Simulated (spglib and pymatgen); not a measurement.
YB$_{4}$Rh in Pbam

Space group Pbam (No. 55); a = 5.9563 Å, b = 11.5497 Å, c = 3.5605 Å, α = β = γ = 90.00°

```
atom  site  symmetry       x       y       z
----  ----  --------  ------  ------  ------
Y       4g       ..m  0.3687  0.3511  0.0000
B       4h       ..m  0.2105  0.1866  0.5000
B       4h       ..m  0.1369  0.0308  0.5000
B       4h       ..m  0.0222  0.3078  0.5000
B       4h       ..m  0.1119  0.4532  0.5000
Rh      4g       ..m  0.3578  0.0944  0.0000
```

**Question.** How many optical modes are there at Γ, of which symmetry, and which show in IR and Raman spectra?

**Answer.** Point group mmm, 24 atoms in the primitive cell, 72 modes. Γ = 12Ag + 12B1g + 6B2g + 6B3g + 6Au + 6B1u + 12B2u + 12B3u. Acoustic: B1u + B2u + B3u. IR active: 5B1u + 11B2u + 11B3u. Raman active: 12Ag + 12B1g + 6B2g + 6B3g. Silent: 6Au. (Labels as in phonopy's character tables, standard setting.)

**Question.** Can this crystal be polar, piezoelectric or chiral, and how many independent tensor components has it?

**Answer.** Point group: mmm
Centre of inversion: yes
Chiral (Sohncke) group: no
Spontaneous polarisation: forbidden
Dielectric tensor: 3 independent; non-zero ε11, ε22, ε33
Piezoelectric tensor: all zero
Elastic tensor: 9 independent; non-zero C11, C12, C13, C22, C23, C33, C44, C55, C66

(Cartesian frame: a along x, b in the xy plane; Voigt indices.)

Coordinates from mp-13341 of the Materials Project (computed, not measured). (spglib and pymatgen; tolerance 0.01 Å.)
